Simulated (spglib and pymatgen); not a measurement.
Space group I4/mmm (No. 139); a = b = 4.0935 Å, c = 10.1255 Å, α = β = γ = 90.00°

```
atom  site  symmetry       x       y       z
----  ----  --------  ------  ------  ------
Nd      2a     4/mmm  0.0000  0.0000  0.0000
Si      4e       4mm  0.0000  0.0000  0.3744
Rh      4d      -4m2  0.0000  0.5000  0.2500
```

### Question
Describe the stacking of atomic layers parallel to (001) and the surface mesh of an ideal cut.

### Answer
Surface mesh 4.093 Å × 4.093 Å, angle 90.0°, area 16.76 Å². The stacking repeats (up to a lateral shift) every 5.063 Å. Layers (atoms within 0.1 Å grouped), per mesh:

| layer | height (Å) | atoms | gap to next (Å) |
|---|---|---|---|
| 1 | 0.00 | Nd | 1.27 |
| 2 | 1.27 | Si | 1.26 |
| 3 | 2.53 | Rh2 | 1.26 |
| 4 | 3.79 | Si | 1.27 |

Structure: Materials Project mp-3651, relaxed with DFT. By spglib and pymatgen, symprec 0.01 Å.
